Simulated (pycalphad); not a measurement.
## Effect of Al content in Ti-Al

Computed with pycalphad from the COST 507 light-alloy database (1999), at 1 atm. The database dates from 1999; later assessments differ in places, in temperatures and in the compounds included. Phase fractions are per mole of atoms. Kinetics are ignored, which matters at the lower temperatures.

One of these alloys has its liquidus at 1647 K, its solidus at 1646 K, and holds AL3M_D022 0.57, AL2TI 0.43 at 850 K. Which?
A. Ti-39.39Al (wt.%)
B. Ti-10.91Al (wt.%)
C. Ti-5.232Al (wt.%)
D. Ti-58.46Al (wt.%)
E. Ti-23.84Al (wt.%)

D, Ti-58.46Al (wt.%). The others: Ti-5.232Al (wt.%), liquidus 1971, solidus 1968; Ti-10.91Al (wt.%), liquidus 1988, solidus 1987; Ti-23.84Al (wt.%), liquidus 1942, solidus 1914; Ti-39.39Al (wt.%), liquidus 1749, solidus 1717

Database names, with the compositions (at.%) that they take in these runs: AL3M_D022: Al 73-75 Ti 25-27; AL2TI: Al 67 Ti 33.
